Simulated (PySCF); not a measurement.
Gas-phase reaction: CdF2 = Cd + F2

Energies from PySCF, thermal terms from the rigid-rotor harmonic-oscillator model, ideal gas at 1 bar. † marks an energy on the PBE0/def2-TZVP geometry and frequencies; other levels use their own. All species are closed-shell singlets. B3LYP is the form with VWN-RPA correlation. Cd: scalar-relativistic def2 core potential, no spin-orbit coupling. The harmonic model lacks anharmonicity and excited electronic states, which grow with temperature; levels with a mode under 35 cm⁻¹ are left out.

```tsv
level	ΔE electronic, kJ	ΔH°(298 K), kJ	ΔS°(298 K), J/K	ΔG°(1400 K), kJ
B3LYP/def2-TZVP†	472	471	107	327
BLYP/def2-TZVP†	449	449	107	304
HF/def2-TZVP†	532	531	107	387
PBE/def2-TZVP†	464	464	107	320
PBE0/def2-QZVP†	513	512	107	368
PBE0/def2-TZVP	488	487	107	343
r2SCAN/def2-TZVP†	508	507	107	363
LDA/def2-TZVP†	493	493	107	348
```
ΔH° is lowest at BLYP/def2-TZVP† and highest at HF/def2-TZVP†. No reference value is set beside these.
